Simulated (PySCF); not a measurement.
Gas-phase reaction: 4 CHF₂ + 2 C₂H₅ + H₂ → 4 CH₃CHF₂

Energies from PySCF, thermal terms from the rigid-rotor harmonic-oscillator model, ideal gas at 1 bar. S°(298 K) at PBE0/def2-TZVP differs from the NASA 1993 table for C₂H₅ (+9 J/mol/K); whether the harmonic model or the table's entry is off was not settled. † marks an energy on the PBE0/def2-TZVP geometry and frequencies; other levels use their own. CCSD(T) freezes the core. Open shells (unrestricted): CHF₂ (multiplicity 2), C₂H₅ (multiplicity 2); the rest are closed-shell singlets. CHF₂: computed as isolated molecules; such fragments, hydroxides, amides, oligomers or adducts are transient or little studied in the gas. CCSD(T) isn't extrapolated to the basis-set limit; its ΔH°(298 K) is -1256.4 kJ in def2-SVP and -1264.4 kJ in def2-TZVPP. The harmonic model lacks anharmonicity and excited electronic states, which grow with temperature; levels with a mode under 35 cm⁻¹ are left out. Internal rotation in C₂H₅, CH₃CHF₂ is treated as a harmonic vibration of one conformer, which makes the entropy rough.

ΔH° and ΔS° at 298 K: BLYP/def2-TZVP† -1135 kJ, -542 J/K; CCSD(T)/def2-SVP† -1256 kJ, -542 J/K; CCSD(T)/def2-TZVPP† -1264 kJ, -542 J/K; HF/def2-TZVP† -938 kJ, -542 J/K; PBE/def2-SVP -1234 kJ, -543 J/K; PBE0/def2-QZVP† -1212 kJ, -542 J/K.

Q: With the heat capacities included, give log10 K (1 bar) at 500, 800, 1600, 1800, 2500 K from BLYP/def2-TZVP†, CCSD(T)/def2-SVP†, CCSD(T)/def2-TZVPP†, HF/def2-TZVP†, PBE/def2-SVP, PBE0/def2-QZVP†.

A: 
```json
[
 {"T (K)": "500", "BLYP/def2-TZVP†": "90.1", "CCSD(T)/def2-SVP†": "102.7", "CCSD(T)/def2-TZVPP†": "103.6", "HF/def2-TZVP†": "69.5", "PBE/def2-SVP": "100.4", "PBE0/def2-QZVP†": "98.1"},
 {"T (K)": "800", "BLYP/def2-TZVP†": "45.4", "CCSD(T)/def2-SVP†": "53.3", "CCSD(T)/def2-TZVPP†": "53.8", "HF/def2-TZVP†": "32.5", "PBE/def2-SVP": "51.8", "PBE0/def2-QZVP†": "50.4"},
 {"T (K)": "1600", "BLYP/def2-TZVP†": "8.3", "CCSD(T)/def2-SVP†": "12.3", "CCSD(T)/def2-TZVPP†": "12.5", "HF/def2-TZVP†": "1.9", "PBE/def2-SVP": "11.6", "PBE0/def2-QZVP†": "10.8"},
 {"T (K)": "1800", "BLYP/def2-TZVP†": "4.3", "CCSD(T)/def2-SVP†": "7.8", "CCSD(T)/def2-TZVPP†": "8.0", "HF/def2-TZVP†": "-1.5", "PBE/def2-SVP": "7.2", "PBE0/def2-QZVP†": "6.5"},
 {"T (K)": "2500", "BLYP/def2-TZVP†": "-4.7", "CCSD(T)/def2-SVP†": "-2.1", "CCSD(T)/def2-TZVPP†": "-2.0", "HF/def2-TZVP†": "-8.8", "PBE/def2-SVP": "-2.6", "PBE0/def2-QZVP†": "-3.1"}
]
```
